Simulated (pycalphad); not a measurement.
All values are pycalphad results on the COST 507 light-alloy database (1999) (1 atm), not direct measurements. No gas phase is included, though pure Mg would boil below 1600 K. These are 1990s assessments: newer ones move some temperatures and phases. Kinetics are ignored, which matters at the lower temperatures.

**Question.** How does the equilibrium phase assembly of Al-42.45Mg (at.%) change on cooling from 1600 K to 350 K?

**Answer.** 
```csv
T (K),phases above,phases below
722.8,LIQUID,ALMG_GAMMA + LIQUID
722.6,ALMG_GAMMA + LIQUID,ALMG_BETA + ALMG_GAMMA
687 ± 4,ALMG_BETA + ALMG_GAMMA,ALMG_BETA + ALMG_EPS
519 ± 6,ALMG_BETA + ALMG_EPS,ALMG_BETA + ALMG_GAMMA
```
Changes were sought between steps of 25 K, so a narrower field can be missed.

Database names, with the compositions (at.%) that they take in these runs: ALMG_BETA: Al 61 Mg 39; ALMG_GAMMA: Mg 49-57 Al 43-51; ALMG_EPS: Al 57 Mg 43.
